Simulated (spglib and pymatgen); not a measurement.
Total pair distribution g(r) of the ideal crystal, all pairs weighted alike, broadened by a Gaussian of σ = 0.08 Å:

```
r (Å) | g(r)
      2.2 |  0.00
      2.3 |  0.04
      2.4 | ###### 1.02
      2.5 | ############################# 5.02
      2.6 | ############################## 5.22
      2.7 | ####### 1.16
      2.8 | ## 0.41
      2.9 | ######### 1.52
      3.0 | ######## 1.37
      3.1 | # 0.26
      3.2 |  0.01
      3.3 |  0.00
      3.4 |  0.00
      3.5 |  0.00
      3.6 |  0.00
      3.7 |  0.00
      3.8 |  0.00
      3.9 |  0.02
      4.0 | #### 0.64
      4.1 | ###################### 3.76
      4.2 | ########################### 4.77
      4.3 | ####### 1.30
      4.4 |  0.08
      4.5 |  0.00
      4.6 |  0.01
      4.7 | ## 0.36
      4.8 | ################# 2.92
      4.9 | ############################# 5.00
      5.0 | ########## 1.81
      5.1 | # 0.14
      5.2 |  0.00
      5.3 |  0.00
      5.4 |  0.00
      5.5 |  0.00
      5.6 |  0.00
      5.7 | # 0.10
      5.8 | ##### 0.89
      5.9 | ########## 1.75
      6.0 | #### 0.72
```

Problem. Pick the candidate that matches the pair distribution.
(A) TaCu3Te4, P-43m (No. 215), a = b = c = 5.9598 Å, α = β = γ = 90.00°
(B) VCu3Se4, P-43m (No. 215), a = b = c = 5.5752 Å, α = β = γ = 90.00°
(C) VCu3Te4, P-43m (No. 215), a = b = c = 5.8952 Å, α = β = γ = 90.00°
(D) V2CuO6, P-1 (No. 2), a = 3.5460 Å, b = 4.8560 Å, c = 6.4687 Å, α = 69.25°, β = 86.93°, γ = 70.69°

Solution. C, VCu3Te4, P-43m (No. 215), a = b = c = 5.8952 Å, α = β = γ = 90.00°

Other candidates: V2CuO6, DFT-relaxed, Materials Project mp-690658; VCu3Se4, DFT-relaxed, Materials Project mp-21855; TaCu3Te4, DFT-relaxed, Materials Project mp-9295.

Coordinates from mp-991652 of the Materials Project (computed, not measured). Worked out with spglib and pymatgen to 0.01 Å.
